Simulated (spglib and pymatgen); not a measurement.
Space group P6₃/mmc (No. 194); a = 5.3533 Å, b = 5.3533 Å, c = 8.8660 Å, α = 90.00°, β = 90.00°, γ = 120.00°

| atom | site | symmetry | x | y | z |
|---|---|---|---|---|---|
| Tb | 4f | 3m. | 0.3333 | 0.6667 | 0.0629 |
| Tc | 2a | -3m. | 0.0000 | 0.0000 | 0.0000 |
| Tc | 6h | mm2 | 0.3426 | 0.1713 | 0.2500 |

In the conventional cell, repeated periodically, the Tc atom at (0.3426, 0.1713, 0.2500) of the first cell is removed; no atom relaxes.

What space group results, and how do the sites split?

Orthorhombic, point group mm2 (order 4, from 24), Pearson symbol oS22. (No energy is implied.) Sites in one of the equivalent settings:

Space group Amm2 (No. 38); a = 8.866 Å, b = 5.353 Å, c = 9.272 Å, α = β = γ = 90.00°

```
atom  site  symmetry       x       y       z
----  ----  --------  ------  ------  ------
Tb      4c       .m.  0.3129  0.0000  0.6667
Tb      4c       .m.  0.1871  0.0000  0.3333
Tc      4c       .m.  0.2500  0.0000  0.0000
Tc      4e       m..  0.5000  0.2431  0.4144
Tc      4d       m..  0.0000  0.2569  0.0856
Tc      2a       mm2  0.0000  0.0000  0.8287
```

The structure is the DFT-relaxed one (GGA, GGA+U or r2SCAN) of Materials Project entry mp-1102233. Analysis: spglib and pymatgen, 0.01 Å.
